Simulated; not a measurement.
Functionals side by side, with their cost (level): GaH6N2F3 (P1, 12 atoms in the cell)

Cell: a = 5.4188 Å, b = 5.4188 Å, c = 7.1009 Å, α = 129.41°, β = 129.41°, γ = 43.65°.

Program: an electronic-structure code, default PAW files made with PBE; each row names its functional.

Base settings: basis.ecutwfc = 420 eV; kpoints.mp_grid.grid = 4 4 2; hamiltonian.xc = pbe0; hamiltonian.pseudopotentials = {kind: paw} (the program's default PAW files); scf.occupations.method = fixed.

Differences are taken from PBE0, a reference of convenience: it is no measurement, and no ranking of the functionals follows.

Core times come from one kind of shared machine and are given to one figure; runs under 30 s give none.

The starting cell comes from a database of computed structures (which also holds hypothetical and non-ambient phases and stackings), without a prior relaxation at this level. Its atoms were displaced at random from the sites of space group no. 12. In the base run, with a pressure of about -4 GPa the cell is away from its equilibrium volume at this level. In the base run, forces exceed 1 eV/Å. The program's pressure includes its estimate of the finite-basis (Pulay) stress.

```csv
level,gap on the mesh less reference (eV),pressure less reference (GPa),largest difference in the force on any atom (eV/Å),core time / reference (rough)
PBEsol,-2.741,1.44,0.608,–
HSE06,-0.760,0.08,0.004,1
PBE0,0.000,0.00,0.000,1
```

PBEsol ran in under 30 s, against roughly 300 s for PBE0.

Keys are those of the program.
